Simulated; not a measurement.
# Zigzag nanotubes of BN (monolayer of hexagonal BN): gap against diameter

These are PBE (plane waves to 420 eV, PAW) values and carry that method's errors.

Model cells with vacuum, atoms relaxed in the symmetry of the start, period relaxed; no spin polarisation, no spin-orbit coupling. d is the diameter as rolled. 9 of 13 runs at hand, spread evenly through the series. Cells whose bonds changed on relaxing and tubes under 6 Å or without a resolved gap are not counted.

| tube | d (Å) | Kohn-Sham gap (eV) | fit | residual |
|---|---|---|---|---|
| (8,0) | 6.40 | 3.55 | 3.55 | 0.00 |
| (10,0) | 8.00 | 4.00 | 3.97 | 0.03 |
| (11,0) | 8.80 | 4.09 | 4.11 | -0.02 |
| (12,0) | 9.60 | 4.18 | 4.21 | -0.03 |
| (14,0) | 11.19 | 4.34 | 4.35 | -0.01 |
| (17,0) | 13.59 | 4.48 | 4.47 | 0.01 |
| (18,0) | 14.39 | 4.50 | 4.50 | 0.00 |
| (19,0) | 15.19 | 4.54 | 4.52 | 0.02 |

Least squares on these 8 rows with a + b/d^2 gives a = 4.735, b = -48.67; the standard error (residuals over rows less coefficients) is 0.018 eV. It is the least of the forms tried; the others: a + b/d, 0.041 eV; a + b/d^1.5, 0.022 eV.

### Question
One run of the series is withheld: (22,0), d (Å) 17.59. What does the fit predict for it, and what does the run give?

### Answer
The fit gives 4.58 eV; the run gives 4.60 eV. The fit is low by 0.02 eV, within twice its standard error. The row lies beyond the fitted range.
